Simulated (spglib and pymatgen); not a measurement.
**BaNdMnCoO5 in P4mm**

Space group P4mm (No. 99); a = b = 3.9800 Å, c = 7.8882 Å, α = β = γ = 90.00°

```tsv
atom	site	symmetry	x	y	z
Ba	1a	4mm	0.0000	0.0000	0.9905
Nd	1a	4mm	0.0000	0.0000	0.5061
Mn	1b	4mm	0.5000	0.5000	0.2574
Co	1b	4mm	0.5000	0.5000	0.7385
O	2c	2mm.	0.0000	0.5000	0.6922
O	2c	2mm.	0.0000	0.5000	0.3101
O	1b	4mm	0.5000	0.5000	0.0029
```

Task: What layers does a cut along (101) meet, and what is the surface unit cell?

Result: Surface mesh 3.980 Å × 8.835 Å, angle 90.0°, area 35.17 Å². The stacking repeats (up to a lateral shift) every 3.553 Å. Layers (atoms within 0.1 Å grouped), per mesh:

```json
[
 {"layer": "1", "height (Å)": "0.00", "atoms": "O", "formal charge": "-2", "gap to next (Å)": "0.16"},
 {"layer": "2", "height (Å)": "0.16", "atoms": "Co", "formal charge": "+3", "gap to next (Å)": "0.25"},
 {"layer": "3", "height (Å)": "0.42", "atoms": "O", "formal charge": "-2", "gap to next (Å)": "0.69"},
 {"layer": "4", "height (Å)": "1.11", "atoms": "O Nd", "formal charge": "+1", "gap to next (Å)": "0.67"},
 {"layer": "5", "height (Å)": "1.78", "atoms": "O", "formal charge": "-2", "gap to next (Å)": "0.23"},
 {"layer": "6", "height (Å)": "2.01", "atoms": "Mn", "formal charge": "+2", "gap to next (Å)": "0.19"},
 {"layer": "7", "height (Å)": "2.20", "atoms": "O", "formal charge": "-2", "gap to next (Å)": "0.64"},
 {"layer": "8", "height (Å)": "2.84", "atoms": "Ba", "formal charge": "+2", "gap to next (Å)": "0.72"}
]
```

With formal charges Ba +2, Nd +3, Mn +2, Co +3, O -2: every repeat unit of whole layers carries a dipole, Tasker type III (polar); the ideal cut needs charge compensation.

Coordinates from mp-1227840 of the Materials Project (computed, not measured). (spglib and pymatgen; tolerance 0.01 Å.)
